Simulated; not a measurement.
DFT, PBE, plane waves, the program's default PAW files: FeGe, atoms displaced (from the phase in space group 198, mp-21255) (Fe4Ge4), 8 atoms, spin-polarised from a ferromagnetic start (4 μB on Fe). Basis and mesh were picked for this test and aren't claimed converged.

| Property | Value |
|---|---|
| cell | 4.72, 4.72, 4.72 Å; 90, 90, 90° |
| distance to the nearest atom | 2.33 to 2.40 Å |
| task | single point |
| k mesh | 4×4×4 |
| hamiltonian.xc | pbe |
| kind of files | paw |
| scf.occupations.method | fermi_dirac |
| scf.occupations.width | 0.05 eV |
| output.forces | true |
| magnetization.spin_polarized | true |
| binding of workers (--pin) | off |
| k-point pools (--kpoint-pools) | 1 |
| memory maximum (--max-ram) | 8GiB |
| accuracy | medium (default) |
| basis.precision | auto (default) |
| basis.xc_grid | 2 (default) |
| scf.eigensolver.kind | auto (default) |
| scf.convergence.dr2_threshold | 1e-07 (default) |
| scf.lower_state_search | light (default) |
| k-points after symmetry (for each spin) | 36 |
| bands at the start | 82 |
| electrons | 120 |
| plane waves at Γ | 2103 |
| cutoff (eV) | 420 |
| FFT grid | 32×32×32 |
| symmetry operations | 1 |

Settings of this run: scf.mixing.algorithm = anderson, scf.mixing.preconditioner = auto, scf.mixing.ndim = 1, scf.algorithm = auto; 4 threads.

```
iteration  dr2 (eV)     Hψ
---------  --------  -----
1            2.59e0  26620
2            1.08e0   7509
3            1.14e0   7412
4            1.06e0   7052
5           8.79e-1   6617
6           6.83e-1   7039
7           5.05e-1   6598
8           3.61e-1   7032
9           2.50e-1   6418
10          1.92e-1   6206
11          1.22e-1   6420
12          7.89e-2   6036
13          5.06e-2   5904
14          3.20e-2   6047
…                 …      …
23          4.90e-4   5917
24          3.14e-4   5904
25          2.02e-4   5904
26          1.30e-4   5904
27          8.44e-5   5904
28          5.49e-5   5904
29          3.58e-5   5904
30          2.35e-5   5904
…                 …      …
38          8.91e-7   5904
39          6.03e-7   5904
40          4.09e-7   5904
41          2.79e-7   5904
42          1.91e-7   5904
43          1.31e-7   5904
44          9.03e-8   5904
45          9.31e-8  12131
```

It converged after 45 SCF iterations (all cycles of the run, searches included).

### Question
Which change of one setting makes this cycle converge in far fewer steps?

### Answer
Several could match; the one computed here: scf.mixing.ndim = not set (22 SCF iterations (all cycles of the run, searches included)) or scf.mixing.ndim = 4 (22 SCF iterations (all cycles of the run, searches included)) or scf.mixing.ndim = 16 (22 SCF iterations (all cycles of the run, searches included)), all else kept. With more settings changed, the fewest of all runs of this system: scf.mixing.algorithm = auto (default), scf.mixing.ndim = not set, scf.algorithm = direct_min (12). The first change moves the result by: energy under 0.001 meV/atom, forces (largest component) 0.100 meV/Å, magnetization under 0.001 μB/atom, absolute magnetization under 0.001 μB/atom. Counts are of single runs.

Keys are those of the program.
